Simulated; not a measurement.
Cl3Sm, multiplicity 8, geometry from GFN2-xTB of the parent state (such geometries of metal compounds can be far from the true shape) (another spin typed on purpose, not shown lowest) (core potentials on Sm); the program with HF/def2-SVP.

The input:
Input for the program:
```yaml
crystal:
  periodic: [false, false, false]
  atoms:
    - {symbol: Sm, position_ang: [0.43281855, 0.21389868, 0.08048489]}
    - {symbol: Cl, position_ang: [-1.76748180, -0.74749701, -0.36908145]}
    - {symbol: Cl, position_ang: [-1.13955784, 1.84001456, -0.98267266]}
    - {symbol: Cl, position_ang: [1.32852493, -1.87261862, 1.05822096]}
basis:
  gaussian:
    orbitals: def2-SVP
hamiltonian:
  xc: hf
magnetization: {spin_polarized: true, initial_magnetization: 7}
```

Output, abridged:

```
Functional definition: HF
basis functions trapped inside cores are left out: 1
1142 factors; integrals over basis functions are off by at most 6.9e-4 eV
mean field evaluation 1: about -55344.3537 eV, gradient 5.8e1 eV
mean field evaluation 2: about -55344.6187 eV, gradient 5.8e1 eV
mean field evaluation 4: about -55353.2575 eV, gradient 7.2e0 eV
mean field evaluation 8: about -55354.1791 eV, gradient 1.2e0 eV
mean field evaluation 16: about -55354.2941 eV, gradient 2.1e-1 eV
mean field evaluation 32: about -55354.4014 eV, gradient 2.3e-1 eV
mean field evaluation 64: about -55354.4187 eV, gradient 1.4e-2 eV
mean field evaluation 96: about -55354.5906 eV, gradient 1.9e-6 eV
mean field evaluation 128: about -55344.4598 eV, gradient 1.0e1 eV
mean field evaluation 160: about -55350.0059 eV, gradient 1.7e1 eV
mean field evaluation 192: about -55354.5708 eV, gradient 4.3e-2 eV
mean field evaluation 224: about -55354.4318 eV, gradient 1.9e0 eV
mean field evaluation 256: about -55354.3400 eV, gradient 2.7e-1 eV
mean field evaluation 288: about -55351.3836 eV, gradient 4.0e1 eV
mean field evaluation 320: about -55353.5155 eV, gradient 5.7e-1 eV
mean field evaluation 352: about -55352.1323 eV, gradient 7.8e-1 eV
mean field evaluation 384: about -55350.6245 eV, gradient 2.5e1 eV
mean field evaluation 416: about -55354.1961 eV, gradient 4.2e0 eV
mean field evaluation 448: about -55354.4687 eV, gradient 1.6e0 eV
mean field evaluation 480: about -55354.3960 eV, gradient 3.9e-1 eV
mean field evaluation 512: about -55352.7099 eV, gradient 8.4e-1 eV
mean field evaluation 544: about -55352.6895 eV, gradient 1.6e0 eV
mean field evaluation 576: about -55352.8975 eV, gradient 8.9e-1 eV
mean field evaluation 608: about -55351.4469 eV, gradient 2.6e1 eV
mean field evaluation 640: about -55352.5961 eV, gradient 2.4e0 eV
mean field evaluation 672: about -55354.5623 eV, gradient 2.4e-1 eV
mean field evaluation 704: about -55353.4477 eV, gradient 6.2e-1 eV
mean field evaluation 736: about -55343.6748 eV, gradient 6.1e1 eV
mean field evaluation 768: about -55354.3266 eV, gradient 7.8e-1 eV
mean field -55354.59060687 eV, -2034.2436841132 hartree, gradient 1.6e-6 eV, S^2 15.773565; 10 other end points of the search recorded, 0 dependent functions left out
reference -55354.59060687 eV, -2034.2436841132 hartree; 46, 39 occupied and 85, 92 virtual orbitals, 1142 factors
Total energy: -55354.59060687 eV, -2034.2436841132 hartree
```
